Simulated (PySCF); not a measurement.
Precursor series Sc N(CH3)2-Br. All species are isolated molecules in the gas phase. One relaxed conformer stands for each flexible species; it need not be the lowest.

The HOMO from two functionals at the same geometries (PBE-D3(BJ)/def2-SVP), both in PySCF: PBE-D3(BJ)/def2-TZVP and TPSSh-D3(BJ)/def2-TZVP. 

```json
[
 {"species": "0 of 3 N(CH3)2 replaced by Br ([Sc(N(CH3)2)3])", "PBE-D3(BJ)/def2-TZVP (eV)": "-4.42", "TPSSh-D3(BJ)/def2-TZVP (eV)": "-4.95"},
 {"species": "1 of 3 N(CH3)2 replaced by Br ([Sc(N(CH3)2)2(Br)])", "PBE-D3(BJ)/def2-TZVP (eV)": "-5.10", "TPSSh-D3(BJ)/def2-TZVP (eV)": "-5.63"},
 {"species": "2 of 3 N(CH3)2 replaced by Br", "PBE-D3(BJ)/def2-TZVP (eV)": "-5.85", "TPSSh-D3(BJ)/def2-TZVP (eV)": "-6.40"},
 {"species": "3 of 3 N(CH3)2 replaced by Br", "PBE-D3(BJ)/def2-TZVP (eV)": "-7.33", "TPSSh-D3(BJ)/def2-TZVP (eV)": "-7.93"}
]
```

Over these rows, drawn at random from the members with no instability flagged (it was tested for open shells, ions and some series alone), PBE minus TPSSh-D3(BJ): mean +0.55 eV, from +0.53 eV to +0.60 eV.
